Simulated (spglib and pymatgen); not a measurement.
```
CELL_PARAMETERS angstrom
      0.00000     7.60015     9.81381
      4.37111     0.00000     9.81381
      4.37111     7.60015     0.00000
ATOMIC_POSITIONS crystal
  Ba 0.87573 0.87573 0.12427
  Ba 0.12427 0.12427 0.87573
  Ba 0.37427 0.37427 0.12573
  Ba 0.12573 0.12573 0.37427
  Ba 0.62548 0.62548 0.37452
  Ba 0.37452 0.37452 0.62548
  Ba 0.62452 0.62452 0.87548
  Ba 0.87548 0.87548 0.62452
  Li 0.16770 0.83230 0.16770
  Li 0.83230 0.16770 0.83230
  Li 0.08230 0.41770 0.08230
  Li 0.41770 0.08230 0.41770
  Si 0.65409 0.33863 0.18885
  Si 0.33863 0.65409 0.81843
  Si 0.81843 0.18885 0.33863
  Si 0.18885 0.81843 0.65409
  Si 0.59591 0.91137 0.06115
  Si 0.91137 0.59591 0.43157
  Si 0.43157 0.06115 0.91137
  Si 0.06115 0.43157 0.59591
  Si 0.59257 0.90743 0.59257
  Si 0.90743 0.59257 0.90743
  Si 0.65743 0.34257 0.65743
  Si 0.34257 0.65743 0.34257
```

### Question
Compute the reciprocal basis b1, b2, b3 (a_i·b_j = 2π δ_ij).

### Answer
rows in 1/Å:
```
-0.7187   0.4134   0.3201
 0.7187  -0.4134   0.3201
 0.7187   0.4134  -0.3201
```

Zone volume 0.3804 Å⁻³.

### Question
How many irreducible k-points remain of a Γ-centred 6×6×6 mesh, with time reversal?

### Answer
46 of 216.

Coordinates from mp-15521 of the Materials Project (computed, not measured). By spglib and pymatgen, symprec 0.01 Å.
